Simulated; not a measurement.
Bond stretch in Mg2, singlet.

- RMP2 = MP2 on RHF/cc-pVQZ, frozen core
- RCCSD = unnamed code with CCSD on RHF/cc-pVQZ, frozen core
- RCCSD(T) = CCSD(T) on RHF/cc-pVQZ, frozen core
- UMP2 = MP2 on UHF/cc-pVQZ, frozen core run with an electronic-structure code
- UCCSD = CCSD on UHF/cc-pVQZ, frozen core
- UCCSD(T) = CCSD(T) on UHF/cc-pVQZ, frozen core run with an electronic-structure code
- MRCISD+Q = unnamed code with FIC MRCISD+Q on CASSCF(4,8)/cc-pVQZ, frozen core
- NEVPT2 = SC NEVPT2 on CASSCF(4,8)/cc-pVQZ, frozen core
- NEVPT4(SD) = unnamed code with FIC NEVPT4(SD) on CASSCF(4,8)/cc-pVQZ, frozen core
- RKS-PBE = restricted PBE/cc-pVQZ
- UKS-PBE = unrestricted PBE/cc-pVQZ
- RKS-B3LYP = restricted B3LYP/cc-pVQZ
- UKS-B3LYP = unrestricted B3LYP/cc-pVQZ
- FCI = full CI/cc-pVQZ, frozen core

All curves are set to zero at 3.83 Å and compared with full CI in the same basis at 3.83, 3.98, 4.19, 4.53, 4.85, 5.37, 5.84, 6.38, 7.19, 7.96, 8.83, 9.80, 10.90 Å.

**Question.** Which method stays most parallel to full CI over these points, and which least?

**Answer.** UCCSD(T) has the smallest spread and RKS-PBE the largest. In order (kcal/mol): UCCSD(T) 0.26, RCCSD(T) 0.26, MRCISD+Q 0.26, RMP2 0.32, UMP2 0.32, NEVPT4(SD) 0.42, RKS-B3LYP 0.94, UKS-B3LYP 0.94, NEVPT2 0.99, UCCSD 1.10, RCCSD 1.10, UKS-PBE 1.66, RKS-PBE 1.66.

Errors against full CI at some of the points (kcal/mol):

| method | 4.85 Å | 5.84 Å | 7.96 Å | 9.80 Å | 10.90 Å |
|---|---|---|---|---|---|
| UCCSD(T) | -0.2 | -0.2 | -0.3 | -0.3 | -0.3 |
| RCCSD(T) | -0.2 | -0.2 | -0.3 | -0.3 | -0.3 |
| MRCISD+Q | -0.2 | -0.2 | -0.3 | -0.3 | -0.3 |
| RMP2 | -0.3 | -0.3 | -0.3 | -0.3 | -0.3 |
| UMP2 | -0.3 | -0.3 | -0.3 | -0.3 | -0.3 |
| NEVPT4(SD) | -0.3 | -0.4 | -0.4 | -0.4 | -0.4 |
| RKS-B3LYP | -0.2 | -0.6 | -0.9 | -0.9 | -0.9 |
| UKS-B3LYP | -0.2 | -0.6 | -0.9 | -0.9 | -0.9 |
| NEVPT2 | -0.6 | -0.9 | -1.0 | -1.0 | -1.0 |
| UCCSD | -0.7 | -1.0 | -1.1 | -1.1 | -1.1 |
| RCCSD | -0.7 | -1.0 | -1.1 | -1.1 | -1.1 |
| UKS-PBE | 1.4 | 1.7 | 1.6 | 1.6 | 1.6 |
| RKS-PBE | 1.4 | 1.7 | 1.6 | 1.6 | 1.6 |

At the minimum RCCSD, UCCSD, NEVPT4(SD) lies far from FCI: another state is possible. The unrestricted determinant behind UMP2, UCCSD, UCCSD(T) is spin-contaminated at 2.70 to 3.71 Å (<S²> up to 0.6, against 0.00 for a pure singlet).
